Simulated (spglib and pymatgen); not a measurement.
Sc4Co4Ge7: a form to analyse

A powder of Sc₄Co₄Ge₇ is tetragonal.

Simulated powder pattern, Cu Kα, λ = 1.54184 Å (kinematic, ideal powder, no thermal factors, no anomalous dispersion; the 18 strongest lines at most, above 1 %, up to 2θ = 90°):

| 2θ (°) | I/Imax (%) |
|---|---|
| 9.43 | 40 |
| 21.19 | 13 |
| 34.30 | 9.6 |
| 38.05 | 100 |
| 38.40 | 18 |
| 40.66 | 55 |
| 40.83 | 27 |
| 44.11 | 19 |
| 45.21 | 23 |
| 46.30 | 23 |
| 48.55 | 7.7 |
| 51.30 | 7.7 |
| 52.56 | 23 |
| 63.91 | 20 |
| 72.27 | 10 |
| 77.54 | 11 |
| 80.58 | 9.3 |
| 81.37 | 15 |

Task: What lattice and cell parameters give these lines?

Result: Centring I, a = 13.2597 Å, b = 13.2597 Å, c = 5.2294 Å, α = 90.00°, β = 90.00°, γ = 90.00°. Lines: 9.43° (110), 21.19° (310), 34.30° (002), 38.05° (501)+(431), 38.40° (440), 40.66° (312), 40.83° (600), 44.11° (402), 45.21° (332), 46.30° (422), 48.55° (550)+(710), 51.30° (701), 52.56° (730), 63.91° (503)+(433), 72.27° (004)+(633), 77.54° (10 4 0), 80.58° (772), 81.37° (10 0 2)+(862). The structure behind the pattern has space group I4/mmm (No. 139); the lines alone need not fix it.

Coordinates from mp-1192696 of the Materials Project (computed, not measured). Analysis: spglib and pymatgen, 0.01 Å.
